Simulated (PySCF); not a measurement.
Gas-phase reaction: 2 trisilylamine + NH3 ⇌ 3 SiH4 + 3 H2SiNH

Computed with PySCF and rigid-rotor harmonic-oscillator thermochemistry at 1 bar. † marks an energy on the PBE0/def2-TZVP geometry and frequencies; other levels use their own. MP2 freezes the core. 6-31G* has spherical d functions here. All species are closed-shell singlets. B3LYP is the form with VWN-RPA correlation. H2SiNH: computed as isolated molecules; such fragments, hydroxides, amides, oligomers or adducts are transient or little studied in the gas. MP2 isn't extrapolated to the basis-set limit; its ΔH°(298 K) is 781.4 kJ in def2-SVP and 803.7 kJ in def2-TZVPP. The harmonic model lacks anharmonicity and excited electronic states, which grow with temperature; levels with a mode under 35 cm⁻¹ are left out. Internal rotation in trisilylamine is treated as a harmonic vibration of one conformer, which makes the entropy rough.

```tsv
level	ΔE electronic, kJ	ΔH°(298 K), kJ	ΔS°(298 K), J/K	ΔG°(600 K), kJ
B3LYP/6-31G*	747	708	421	457
MP2/def2-SVP†	819	781	426	528
MP2/def2-TZVPP†	842	804	426	550
PBE/def2-SVP	743	707	407	465
PBE0/def2-SVP†	828	791	426	537
PBE0/def2-TZVP	828	790	426	536
r2SCAN/def2-TZVP†	823	785	426	532
```
ΔH° is lowest at PBE/def2-SVP and highest at MP2/def2-TZVPP†. No reference value is set beside these.
